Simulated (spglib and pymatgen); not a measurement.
Simulated powder pattern, Co Kα, λ = 1.79026 Å (kinematic, ideal powder, no thermal factors, no anomalous dispersion; the 14 strongest lines at most, above 1 %, up to 2θ = 90°):

| 2θ (°) | I/Imax (%) |
|---|---|
| 17.97 | 33 |
| 33.46 | 67 |
| 35.73 | 100 |
| 36.41 | 15 |
| 39.31 | 37 |
| 41.11 | 25 |
| 44.17 | 13 |
| 48.29 | 25 |
| 53.19 | 15 |
| 54.66 | 16 |
| 55.13 | 15 |
| 65.08 | 17 |
| 69.92 | 20 |
| 70.45 | 14 |

### Question
Pick the candidate that matches the pattern.
(A) MnHO2, Pmn2₁ (No. 31), a = 2.8930 Å, b = 4.4405 Å, c = 5.2371 Å, α = β = γ = 90.00°
(B) LiMn3O6, Cm (No. 8), a = 13.9322 Å, b = 2.9184 Å, c = 5.0277 Å, α = γ = 90.00°, β = 90.49°
(C) Eu2ReO5, P4/n, origin choice 1 (No. 85), a = b = 8.7796 Å, c = 5.9803 Å, α = β = γ = 90.00°
(D) EuMn2O5, Pbam (No. 55), a = 7.3851 Å, b = 8.5579 Å, c = 5.7300 Å, α = β = γ = 90.00°

### Answer
D, EuMn2O5, Pbam (No. 55), a = 7.3851 Å, b = 8.5579 Å, c = 5.7300 Å, α = β = γ = 90.00°

Other candidates: LiMn3O6, DFT-relaxed, Materials Project mp-1003637; MnHO2, DFT-relaxed, Materials Project mp-626068; Eu2ReO5, DFT-relaxed, Materials Project mp-20209.

Structure: Materials Project mp-542392, relaxed with DFT. Analysis: spglib and pymatgen, 0.01 Å.
